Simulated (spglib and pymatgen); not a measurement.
Space group I4₁/acd, origin choice 1 (No. 142); a = b = 10.975 Å, c = 17.863 Å, α = β = γ = 90.00°

| atom | site | symmetry | x | y | z |
|---|---|---|---|---|---|
| Rb | 16e | .2. | 0.2500 | 0.1432 | 0.1250 |
| Rb | 16f | ..2 | 0.1209 | 0.1209 | 0.7500 |
| Si | 32g | 1 | 0.0586 | 0.4063 | 0.2025 |

Question: Decompose the zone-centre vibrations into irreducible representations and say which are IR or Raman active.

Answer: Point group 4/mmm, 32 atoms in the primitive cell, 96 modes. Γ = 5A1g + 7A2g + 6B1g + 6B2g + 12Eg + 5A1u + 7A2u + 6B1u + 6B2u + 12Eu. Acoustic: A2u + Eu. IR active: 6A2u + 11Eu. Raman active: 5A1g + 6B1g + 6B2g + 12Eg. Silent: 7A2g + 5A1u + 6B1u + 6B2u. (Labels as in phonopy's character tables, standard setting.)

Question: State what symmetry allows for the dielectric, piezoelectric and elastic tensors.

Answer: 
```
Item                                                                                   Result
------------------------  -------------------------------------------------------------------
Point group                                                                             4/mmm
Centre of inversion                                                                       yes
Chiral (Sohncke) group                                                                     no
Spontaneous polarisation                                                            forbidden
Dielectric tensor                                       2 independent; non-zero ε11, ε22, ε33
Piezoelectric tensor                                                                 all zero
Elastic tensor            6 independent; non-zero C11, C12, C13, C22, C23, C33, C44, C55, C66
```

(Cartesian frame: a along x, b in the xy plane; Voigt indices.)

Structure: Materials Project mp-1200287, relaxed with DFT. (spglib and pymatgen; tolerance 0.01 Å.)
